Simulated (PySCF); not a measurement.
Gas-phase reaction: 2 GeF2 + H2 + 2 F ⇌ 2 GeHF3

Method: PySCF energies (xtb for GFN2) plus ideal-gas RRHO corrections (1 bar). † marks an energy on the PBE0/def2-TZVP geometry and frequencies; other levels use their own. MP2 and CCSD(T) freeze the core. 6-31G* has spherical d functions here. Open shells (unrestricted): F (multiplicity 2); the rest are closed-shell singlets. GFN2 has no spin-polarisation term. Spin-orbit splitting is ignored; it lowers the true energy and changes the entropy of F. B3LYP is the form with VWN-RPA correlation. Ge: all electrons, no relativistic terms. GeHF3: computed as isolated molecules; such fragments, hydroxides, amides, oligomers or adducts are transient or little studied in the gas. MP2 isn't extrapolated to the basis-set limit. CCSD(T) isn't extrapolated to the basis-set limit.

```tsv
level	ΔH°(298 K), kJ
B3LYP/6-31G*	-823
BLYP/def2-TZVP†	-801
CCSD(T)/def2-SVP†	?
GFN2-xTB	-538
HF/6-31G*	?
HF/def2-TZVP†	?
M06-2X/def2-TZVP†	-936
MP2/def2-SVP†	-944
PBE0/def2-QZVP†	-880
r2SCAN/def2-TZVP†	?
ωB97M-V/def2-TZVP†	-871
```

### Question
Fill in the missing entries.

### Answer

- CCSD(T)/def2-SVP†, ΔH°(298 K), kJ: -866
- HF/6-31G*, ΔH°(298 K), kJ: -651
- HF/def2-TZVP†, ΔH°(298 K), kJ: -682
- r2SCAN/def2-TZVP†, ΔH°(298 K), kJ: -904
